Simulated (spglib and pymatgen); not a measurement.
# Ca2SnGe2: one structure

This cell was written in a non-standard basis with a shifted origin.

```cif
data_Ca4Ge4Sn2
_chemical_formula_sum 'Ca4 Ge4 Sn2'
_space_group_name_H-M_alt 'P 1'
_space_group_IT_number 1
_cell_length_a 8.65803
_cell_length_b 7.41229
_cell_length_c 8.65803
_cell_angle_alpha 31.117
_cell_angle_beta 74.510
_cell_angle_gamma 90.000
loop_
_space_group_symop_operation_xyz
  'x, y, z'
loop_
_atom_site_label
_atom_site_type_symbol
_atom_site_fract_x
_atom_site_fract_y
_atom_site_fract_z
_atom_site_occupancy
Ca1 Ca 0.68792 0.03879 0.84701 1
Ca2 Ca 0.18792 0.39325 0.34701 1
Ca3 Ca 0.33346 0.03879 0.20147 1
Ca4 Ca 0.83346 0.68433 0.70147 1
Ge1 Ge 0.62898 0.77537 0.40595 1
Ge2 Ge 0.12898 0.53879 0.90595 1
Ge3 Ge 0.89240 0.53879 0.14253 1
Ge4 Ge 0.39240 0.30221 0.64253 1
Sn1 Sn 0.51069 0.03879 0.52424 1
Sn2 Sn 0.01069 0.03879 0.02424 1
```

Task: Find the space group, the conventional cell and the occupied Wyckoff positions.

Result: Tetragonal, point group 4/mmm, Pearson symbol tP10; the primitive cell holds 10 atoms. Sites, in one of the equivalent choices of origin:

Space group P4/mbm (No. 127); a = b = 7.4123 Å, c = 4.4743 Å, α = β = γ = 90.00°

```csv
atom,site,symmetry,x,y,z
Ca,4h,m.2m,0.1772,0.3228,0.5000
Sn,2a,4/m..,0.0000,0.0000,0.0000
Ge,4g,m.2m,0.3817,0.1183,0.0000
```

Structure: Materials Project mp-1078274, relaxed with DFT. Analysis: spglib and pymatgen, 0.01 Å.
